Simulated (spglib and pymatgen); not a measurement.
```cif
data_Er8Mn16
_chemical_formula_sum 'Er8 Mn16'
_space_group_name_H-M_alt 'C2/m'
_space_group_IT_number 12
_space_group_name_Hall '-C 2y'
_cell_length_a 8.72113
_cell_length_b 5.26510
_cell_length_c 8.34265
_cell_angle_alpha 90.000
_cell_angle_beta 93.741
_cell_angle_gamma 90.000
loop_
_atom_site_label
_atom_site_type_symbol
_atom_site_symmetry_multiplicity
_atom_site_Wyckoff_symbol
_atom_site_fract_x
_atom_site_fract_y
_atom_site_fract_z
_atom_site_occupancy
Er1 Er 4 i 0.16941 0.50000 0.06155 1
Er2 Er 4 i 0.33429 0.00000 0.56349 1
Mn1 Mn 2 a 0.00000 0.00000 0.00000 1
Mn2 Mn 2 c 0.50000 0.50000 0.50000 1
Mn3 Mn 4 i 0.16800 0.00000 0.24546 1
Mn4 Mn 8 j 0.41532 0.25527 0.25564 1
```

### Question
Decompose the zone-centre vibrations into irreducible representations and say which are IR or Raman active.

### Answer
Point group 2/m, 12 atoms in the primitive cell, 36 modes. Γ = 9Ag + 6Bg + 8Au + 13Bu. Acoustic: Au + 2Bu. IR active: 7Au + 11Bu. Raman active: 9Ag + 6Bg. Silent: none. (Labels as in phonopy's character tables, standard setting.)

The structure is the DFT-relaxed one (GGA, GGA+U or r2SCAN) of Materials Project entry mp-1095567. Worked out with spglib and pymatgen to 0.01 Å.
